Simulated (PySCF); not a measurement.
Gas-phase reaction: trisilylamine + 4 H = H3SiNH2 + 2 SiH4

Energies from PySCF, thermal terms from the rigid-rotor harmonic-oscillator model, ideal gas at 1 bar. † marks an energy on the PBE0/def2-TZVP geometry and frequencies. MP2 and CCSD(T) freeze the core. Open shells (unrestricted): H (multiplicity 2); the rest are closed-shell singlets. H3SiNH2: computed as isolated molecules; such fragments, hydroxides, amides, oligomers or adducts are transient or little studied in the gas. MP2 isn't extrapolated to the basis-set limit; its ΔH°(298 K) is -699.1 kJ in def2-SVP and -718.2 kJ in def2-TZVPP. CCSD(T) isn't extrapolated to the basis-set limit. The harmonic model lacks anharmonicity and excited electronic states, which grow with temperature; levels with a mode under 35 cm⁻¹ are left out. Internal rotation in trisilylamine, H3SiNH2 is treated as a harmonic vibration of one conformer, which makes the entropy rough.

ΔH° and ΔS° at 298 K: CCSD(T)/def2-SVP† -756 kJ, -152 J/K; HF/def2-TZVP† -598 kJ, -152 J/K; M06-2X/def2-TZVP† -748 kJ, -152 J/K; MP2/def2-SVP† -699 kJ, -152 J/K; MP2/def2-TZVPP† -718 kJ, -152 J/K.

### Question
With the heat capacities included, give log10 K (1 bar) at 600, 1200, 1400, 1600, 1800 K from CCSD(T)/def2-SVP†, HF/def2-TZVP†, M06-2X/def2-TZVP†, MP2/def2-SVP†, MP2/def2-TZVPP†.

### Answer
| T (K) | CCSD(T)/def2-SVP† | HF/def2-TZVP† | M06-2X/def2-TZVP† | MP2/def2-SVP† | MP2/def2-TZVPP† |
|---|---|---|---|---|---|
| 600 | 57.3 | 43.5 | 56.6 | 52.3 | 54.0 |
| 1200 | 23.1 | 16.2 | 22.8 | 20.6 | 21.5 |
| 1400 | 18.1 | 12.2 | 17.8 | 16.0 | 16.7 |
| 1600 | 14.3 | 9.1 | 14.0 | 12.5 | 13.1 |
| 1800 | 11.4 | 6.7 | 11.1 | 9.7 | 10.3 |
